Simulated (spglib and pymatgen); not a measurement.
CeGePt in Pmmn

Space group Pmmn, origin choice 1 (No. 59); a = 4.4606 Å, b = 14.7127 Å, c = 7.5985 Å, α = β = γ = 90.00°

| atom | site | symmetry | x | y | z |
|---|---|---|---|---|---|
| Ce | 4e | m.. | 0.0000 | 0.2465 | 0.2846 |
| Ce | 2b | mm2 | 0.0000 | 0.5000 | 0.2088 |
| Ce | 2a | mm2 | 0.0000 | 0.0000 | 0.2031 |
| Ge | 4e | m.. | 0.0000 | 0.4060 | 0.5873 |
| Ge | 4e | m.. | 0.5000 | 0.3533 | 0.0905 |
| Pt | 4e | m.. | 0.0000 | 0.1104 | 0.5771 |
| Pt | 4e | m.. | 0.5000 | 0.1450 | 0.0815 |

Q: Generate every atomic position in the conventional cell.

A: 24 atoms, in fractional coordinates:

```csv
atom,x,y,z
Ce,0.0000,0.2465,0.2846
Ce,0.0000,0.7535,0.2846
Ce,0.5000,0.2535,0.7154
Ce,0.5000,0.7465,0.7154
Ce,0.0000,0.5000,0.2088
Ce,0.5000,0.0000,0.7912
Ce,0.0000,0.0000,0.2031
Ce,0.5000,0.5000,0.7969
Ge,0.0000,0.4060,0.5873
Ge,0.0000,0.5940,0.5873
Ge,0.5000,0.0940,0.4127
Ge,0.5000,0.9060,0.4127
Ge,0.0000,0.1467,0.9095
Ge,0.0000,0.8533,0.9095
Ge,0.5000,0.3533,0.0905
Ge,0.5000,0.6467,0.0905
Pt,0.0000,0.1104,0.5771
Pt,0.0000,0.8896,0.5771
Pt,0.5000,0.3896,0.4229
Pt,0.5000,0.6104,0.4229
Pt,0.0000,0.3550,0.9185
Pt,0.0000,0.6450,0.9185
Pt,0.5000,0.1450,0.0815
Pt,0.5000,0.8550,0.0815
```

Coordinates from mp-627355 of the Materials Project (computed, not measured). Worked out with spglib and pymatgen to 0.01 Å.
